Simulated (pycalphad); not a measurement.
CALPHAD calculation (pycalphad, COST 507 light-alloy database (1999)), 1 atm. These are 1990s assessments: newer ones move some temperatures and phases. Phase fractions are per mole of atoms.

Problem. Give the equilibrium state of Y-67.3Cu (at.%) at 727 °C.

Solution. CU2Y_R, fraction 0.943, with 66.7 Cu at.%; CU7Y2, fraction 0.057, with 77.8 Cu at.%.

Problem. Give the equilibrium state of Y-67.3Cu (at.%) at 877 °C.

Solution. 
```
T = 1150.00 K, P = 101325 Pa, N = 1 mol of atoms
G = -80476 J/mol, H = 8214 J/mol, S = 77.12 J/(mol K)  (SER reference)
chemical potentials (J/mol): Y -106921, Cu -67627
phase             fraction       x(Y)      x(Cu)
CU2Y_H              0.8090     0.3333     0.6667
LIQUID              0.1910     0.3002     0.6998
```

Database names, with the compositions (at.%) that they take in these runs: CU2Y_H: Cu 67 Y 33; CU2Y_R: Cu 67 Y 33; CU7Y2: Cu 78 Y 22.
